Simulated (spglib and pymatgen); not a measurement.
Given:

```
CELL_PARAMETERS angstrom
      4.36835     0.00000     0.00000
      0.00000     4.36835     0.00000
      0.00000     0.00000     8.66494
ATOMIC_POSITIONS crystal
  Sr 0.00000 0.00000 0.50000
  Ga 0.00000 0.50000 0.17214
  Ga 0.00000 0.50000 0.82786
  Ga 0.50000 0.00000 0.17214
  Ga 0.50000 0.00000 0.82786
  Au 0.50000 0.50000 0.33867
  Au 0.50000 0.50000 0.66133
  Au 0.00000 0.00000 0.00000
```

Task: Find the space group, the conventional cell and the occupied Wyckoff positions.

Result: Tetragonal, point group 4/mmm, Pearson symbol tP8; the primitive cell holds 8 atoms. Sites, in one of the equivalent choices of origin:

Space group P4/mmm (No. 123); a = b = 4.368 Å, c = 8.665 Å, α = β = γ = 90.00°

```
atom  site  symmetry       x       y       z
----  ----  --------  ------  ------  ------
Sr      1b     4/mmm  0.0000  0.0000  0.5000
Ga      4i      2mm.  0.0000  0.5000  0.1721
Au      2h       4mm  0.5000  0.5000  0.3387
Au      1a     4/mmm  0.0000  0.0000  0.0000
```

Structure: Materials Project mp-1208621, relaxed with DFT. By spglib and pymatgen, symprec 0.01 Å.
